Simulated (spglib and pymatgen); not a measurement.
Simulated powder pattern, Fe Kα, λ = 1.93735 Å (kinematic, ideal powder, no thermal factors, no anomalous dispersion; the 14 strongest lines at most, above 1 %, up to 2θ = 90°):

```csv
2θ (°),I/Imax (%)
23.15,16
26.09,18
29.71,25
32.53,100
34.75,23
38.74,24
46.03,46
47.31,22
48.03,28
52.14,26
53.02,32
61.69,22
63.34,18
65.80,18
```

### Question
To which candidate does the pattern belong?
(A) Er3CuGeS7, P6₃ (No. 173), a = b = 9.7737 Å, c = 5.8610 Å, α = β = 90.00°, γ = 120.00°
(B) Nd3CuGeS7, P6₃ (No. 173), a = b = 10.2028 Å, c = 5.8696 Å, α = β = 90.00°, γ = 120.00°
(C) Ho3CuGeS7, P6₃ (No. 173), a = b = 9.7715 Å, c = 5.8448 Å, α = β = 90.00°, γ = 120.00°
(D) Tb3CuGeS7, P6₃ (No. 173), a = b = 9.9097 Å, c = 5.8408 Å, α = β = 90.00°, γ = 120.00°

### Answer
D, Tb3CuGeS7, P6₃ (No. 173), a = b = 9.9097 Å, c = 5.8408 Å, α = β = 90.00°, γ = 120.00°

Other candidates: Er3CuGeS7, DFT-relaxed, Materials Project mp-555081; Nd3CuGeS7, DFT-relaxed, Materials Project mp-554150; Ho3CuGeS7, DFT-relaxed, Materials Project mp-555509.

The structure is the DFT-relaxed one (GGA, GGA+U or r2SCAN) of Materials Project entry mp-557517. By spglib and pymatgen, symprec 0.01 Å.
